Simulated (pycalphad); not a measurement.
Source of the numbers: pycalphad with the COST 507 light-alloy database (1999); pressure 1 atm. These are 1990s assessments: newer ones move some temperatures and phases. Phase fractions are per mole of atoms. Kinetics are ignored, which matters at the lower temperatures.

**Question.** Give the equilibrium state of Ti-14.13Ta (wt.%) at 675 K.

**Answer.** hcp, fraction 0.970, with 6.3 Ta wt.%; bcc, fraction 0.030, with 95.0 Ta wt.%.
